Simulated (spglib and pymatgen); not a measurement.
```cif
data_P4S12Zn4
_chemical_formula_sum 'Zn4 P4 S12'
_space_group_name_H-M_alt 'C2/m'
_space_group_IT_number 12
_space_group_name_Hall '-C 2y'
_cell_length_a 6.01078
_cell_length_b 10.41024
_cell_length_c 7.49259
_cell_angle_alpha 90.000
_cell_angle_beta 105.367
_cell_angle_gamma 90.000
loop_
_space_group_symop_operation_xyz
  'x, y, z'
  '-x, -y, -z'
  '-x, y, -z'
  'x, -y, z'
  'x+1/2, y+1/2, z'
  '-x+1/2, -y+1/2, -z'
  '-x+1/2, y+1/2, -z'
  'x+1/2, -y+1/2, z'
loop_
_atom_site_label
_atom_site_type_symbol
_atom_site_symmetry_multiplicity
_atom_site_Wyckoff_symbol
_atom_site_fract_x
_atom_site_fract_y
_atom_site_fract_z
_atom_site_occupancy
Zn1 Zn 4 g 0.00000 0.33304 0.00000 1
P1 P 4 i 0.05072 0.00000 0.15302 1
S1 S 8 j 0.23843 0.16446 0.22380 1
S2 S 4 i 0.24503 0.50000 0.22360 1
```

Q: Compute the powder pattern for neutron radiation (λ = 1.5401 Å).

A: Simulated powder pattern, neutron, λ = 1.5401 Å (kinematic, ideal powder, no thermal factors, coherent scattering alone; the 30 strongest lines at most, above 1 %, up to 2θ = 90°):

| 2θ (°) | I/Imax (%) | hkl |
|---|---|---|
| 12.24 | 100 | (001) |
| 29.98 | 35 | (130) |
| 29.99 | 18 | (-2 0 1) |
| 30.08 | 7.8 | (022) |
| 33.61 | 11 | (112) |
| 34.06 | 66 | (131) |
| 34.11 | 33 | (-2 0 2) |
| 37.41 | 12 | (-1 1 3) |
| 41.26 | 12 | (023) |
| 45.03 | 14 | (-1 3 3) |
| 45.23 | 10 | (113) |
| 49.44 | 8.0 | (-1 1 4) |
| 51.65 | 7.7 | (043) |
| 52.69 | 71 | (-3 3 1)+(060) |
| 54.28 | 12 | (330) |
| 54.32 | 12 | (061) |
| 54.34 | 12 | (-3 3 2) |
| 55.14 | 7.5 | (-2 2 4) |
| 61.83 | 10 | (-2 6 1) |
| 64.21 | 11 | (400) |
| 64.28 | 22 | (-2 6 2) |
| 64.41 | 7.2 | (005) |
| 77.11 | 13 | (135) |
| 85.51 | 7.9 | (190)+(371) |
| 87.64 | 16 | (460) |
| 87.68 | 15 | (191) |
| 87.70 | 10 | (334) |
| 87.73 | 15 | (-5 3 3) |
| 87.82 | 10 | (065) |
| 87.94 | 10.0 | (-3 3 6) |

Structure: Materials Project mp-3342, relaxed with DFT. (spglib and pymatgen; tolerance 0.01 Å.)
